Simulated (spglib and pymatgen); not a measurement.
```cif
data_Mg18Pd6
_chemical_formula_sum 'Mg18 Pd6'
_space_group_name_H-M_alt 'P63cm'
_space_group_IT_number 185
_space_group_name_Hall 'P 6c -2'
_cell_length_a 8.01039
_cell_length_b 8.01039
_cell_length_c 8.27536
_cell_angle_alpha 90.000
_cell_angle_beta 90.000
_cell_angle_gamma 120.000
loop_
_atom_site_label
_atom_site_type_symbol
_atom_site_symmetry_multiplicity
_atom_site_Wyckoff_symbol
_atom_site_fract_x
_atom_site_fract_y
_atom_site_fract_z
_atom_site_occupancy
Mg1 Mg 2 a 0.00000 0.00000 0.49726 1
Mg2 Mg 4 b 0.33333 0.66667 0.11506 1
Mg3 Mg 6 c 0.62278 0.62278 0.39512 1
Mg4 Mg 6 c 0.28139 0.28139 0.23881 1
Pd1 Pd 6 c 0.32758 0.32758 0.56763 1
```

Q: Decompose the zone-centre vibrations into irreducible representations and say which are IR or Raman active.

A: Point group 6mm, 24 atoms in the primitive cell, 72 modes. Γ = 8A1 + 4A2 + 4B1 + 8B2 + 12E1 + 12E2. Acoustic: A1 + E1. IR active: 7A1 + 11E1. Raman active: 7A1 + 11E1 + 12E2. Silent: 4A2 + 4B1 + 8B2. (Labels as in phonopy's character tables, standard setting.)

Q: Can this crystal be polar, piezoelectric or chiral, and how many independent tensor components has it?

A: Point group: 6mm
Centre of inversion: no
Chiral (Sohncke) group: no
Spontaneous polarisation: allowed, components z
Dielectric tensor: 2 independent; non-zero ε11, ε22, ε33
Piezoelectric tensor: 3 independent; non-zero d15, d24, d31, d32, d33
Elastic tensor: 5 independent; non-zero C11, C12, C13, C22, C23, C33, C44, C55, C66

(Cartesian frame: a along x, b in the xy plane; Voigt indices.)

The structure is the DFT-relaxed one (GGA, GGA+U or r2SCAN) of Materials Project entry mp-18712. By spglib and pymatgen, symprec 0.01 Å.
